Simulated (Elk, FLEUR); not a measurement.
A FLEUR input for a self-consistent single point of TaTi (P1, 2 atoms in the cell) (DFT, PBEsol, all-electron FLAPW (FLEUR), scalar-relativistic valence):

Input of the input generator:

```
TaTi crystal
&input film=f /
0.5793118847 -0.8151059687 0.0000000000
0.5793118847 0.8151059687 0.0000000000
0.0000000000 0.0000000000 1.6618370535
5.3264685691
1.0 1.0 1.0

2
22 0.4920630000 0.4826910000 0.4993250000
73 0.0079370000 0.0173090000 0.0006750000

&comp jspins=1 /
&exco xctyp='PBEs' /
&kpt div1=8 div2=8 div3=5 gamma=t /
&end /
```

```xml
<?xml version="1.0" encoding="UTF-8" standalone="no"?>
<fleurInput fleurInputVersion="0.39">
   <comment>
      TaTi crystal                                                                                        
   </comment>
   <calculationSetup>
      <cutoffs Kmax="4.1" Gmax="16.4" GmaxXC="16.4" numbands="0"/>
      <scfLoop itmax="60" minDistance="0.00001" maxIterBroyd="15" imix="Anderson" alpha="0.05" precondParam="0.0" spinf="2.0"/>
      <coreElectrons ctail="T" frcor="F" kcrel="0" coretail_lmax="0"/>
      <xcFunctional name="PBEs" relativisticCorrections="F"/>
      <magnetism jspins="1"/>
      <soc l_soc="F" theta="0.0" phi="0.0" spav="F"/>
      <expertModes spex="0" secvar="F"/>
      <geometryOptimization l_f="T" forcealpha="1.0" forcemix="BFGS" epsdisp="0.00001" epsforce="0.00001"/>
      <ldaU l_linMix="F" mixParam="0.05" spinf="1.0"/>
   </calculationSetup>
   <cell>
      <bzIntegration valenceElectrons="39.0" mode="gauss" fermiSmearingEnergy="0.00734986">
         <kPointListSelection listName="default-1"/>
         <!-- k-points included here -->
         <xi:include xmlns:xi="http://www.w3.org/2001/XInclude" href="kpts.xml"> </xi:include>
      </bzIntegration>
      <!-- symmetry operations included here -->
      <xi:include xmlns:xi="http://www.w3.org/2001/XInclude" href="sym.xml"> </xi:include>
      <bulkLattice scale="1.0">
         <bravaisMatrix>
            <row-1>    3.0856865455606330    -4.3416363227663579     0.0000000000000000</row-1>
            <row-2>    3.0856865455606330     4.3416363227663579     0.0000000000000000</row-2>
            <row-3>    0.0000000000000000     0.0000000000000000     8.8517228324335058</row-3>
         </bravaisMatrix>
      </bulkLattice>
   </cell>
   <atomSpecies>
      <species name="Titanium (Ti)" element="Ti" atomicNumber="22">
         <mtSphere radius="2.42" gridPoints="853" logIncrement="0.014"/>
         <atomicCutoffs lmax="10" lnonsphr="8"/>
         <electronConfig flipSpins="F">
            <coreConfig>(1s1/2) (2s1/2) (2p1/2) (2p3/2)</coreConfig>
            <valenceConfig>(3s1/2) (3p1/2) (3p3/2) (4s1/2) (3d3/2) (3d5/2)</valenceConfig>
            <stateOccupation state="(3d3/2)" spinUp="0.4" spinDown="0.4"/>
            <stateOccupation state="(3d5/2)" spinUp="0.6" spinDown="0.6"/>
         </electronConfig>
         <energyParameters s="4" p="4" d="3" f="4"/>
         <lo type="SCLO" l="0" n="3" eDeriv="0"/>
         <lo type="SCLO" l="1" n="3" eDeriv="0"/>
      </species>
      <species name="Tantalum (Ta)" element="Ta" atomicNumber="73">
         <mtSphere radius="2.42" gridPoints="853" logIncrement="0.016"/>
         <atomicCutoffs lmax="10" lnonsphr="8"/>
         <electronConfig flipSpins="F">
            <coreConfig>(1s1/2) (2s1/2) (2p1/2) (2p3/2) (3s1/2) (3p1/2) (3p3/2) (4s1/2) (3d3/2) (3d5/2) (4p1/2) (4p3/2) (4d3/2) (4d5/2)</coreConfig>
            <valenceConfig>(5s1/2) (5p1/2) (5p3/2) (6s1/2) (4f5/2) (4f7/2) (5d3/2) (5d5/2)</valenceConfig>
            <stateOccupation state="(5d3/2)" spinUp="0.6" spinDown="0.6"/>
            <stateOccupation state="(5d5/2)" spinUp="0.9" spinDown="0.9"/>
         </electronConfig>
         <energyParameters s="6" p="6" d="5" f="5"/>
         <lo type="SCLO" l="0" n="5" eDeriv="0"/>
         <lo type="SCLO" l="1" n="5" eDeriv="0"/>
         <lo type="SCLO" l="3" n="4" eDeriv="0"/>
      </species>
   </atomSpecies>
   <atomGroups>
      <atomGroup species="Titanium (Ti)">
         <relPos label="                   1">.4920630000 .4826910000 .4993250000</relPos>
         <force calculate="T" relaxXYZ="TTT"/>
      </atomGroup>
      <atomGroup species="Tantalum (Ta)">
         <relPos label="                   2">.0079370000 .0173090000 .0006750000</relPos>
         <force calculate="T" relaxXYZ="TTT"/>
      </atomGroup>
   </atomGroups>
   <output dos="F" band="F" slice="F">
      <checks vchk="F" cdinf="F"/>
      <bandDOS minEnergy="-.5*Htr" maxEnergy="0.5*Htr" sigma="0.015" storeEVData="T"/>
      <vacuumDOS vacdos="F" integ="F" star="F" nstars="0" locx1="0.0" locy1="0.0" locx2="0.0" locy2="0.0" nstm="0" tworkf="0.0"/>
      <unfoldingBand unfoldBand="F" supercellX="1" supercellY="1" supercellZ="1"/>
      <plotting iplot="0" polar="F">
         <plot TwoD="T" vec1="  1.0  0.0  0.0" vec2="  0.0  1.0  0.0" vec3="  0.0  0.0  1.0" zero="  0.0  0.0  0.0" file="plot"/>
      </plotting>
      <chargeDensitySlicing numkpt="0" minEigenval="0.0" maxEigenval="0.0" nnne="0" pallst="F"/>
      <specialOutput eonly="F"/>
      <magneticCircularDichroism mcd="F" energyLo="-10.0" energyUp="0.0"/>
   </output>
  <!-- We include the file relax.xml here to enable relaxations (see documentation) -->
  <xi:include xmlns:xi="http://www.w3.org/2001/XInclude" href="relax.xml"> <xi:fallback/> </xi:include>
</fleurInput>
```

Q: Give the Elk input for the same structure, mesh, smearing and functional.

A: One input that does it (others would too):

```
tasks
  0

xctype
  22

tforce
  .true.

rgkmax
  7.5

gmaxvr
  18.0

lmaxapw
  10

lmaxo
  8

nxlo
  2

lorbcnd
  .true.

lradstp
  2

nrmtscf
  2.0

rmtscf
  0.89

lmaxi
  4

stype
  0

swidth
  0.00734986

avec
    3.0856865457   -4.3416363227    0.0000000000
    3.0856865457    4.3416363227    0.0000000000
    0.0000000000    0.0000000000    8.8517228321

sppath
  'species/'

atoms
  2   : nspecies
  'Ti.in'   : spfname
  1   : natoms; atposl, bfcmt below
  0.4920630000  0.4826910000  0.4993250000    0.0 0.0 0.0
  'Ta.in'   : spfname
  1   : natoms; atposl, bfcmt below
  0.0079370000  0.0173090000  0.0006750000    0.0 0.0 0.0

ngridk
  8 8 5
```

Basis, cutoffs, solver keys and any potentials are the target program's own. This input uses DFT, PBEsol, all-electron FP-LAPW, Elk's shipped species files, APW+lo basis with extra local orbitals.

The starting cell comes from a database of computed structures (which also holds hypothetical and non-ambient phases and stackings), without a prior relaxation at this level. Its atoms were displaced at random from the sites of space group no. 65.
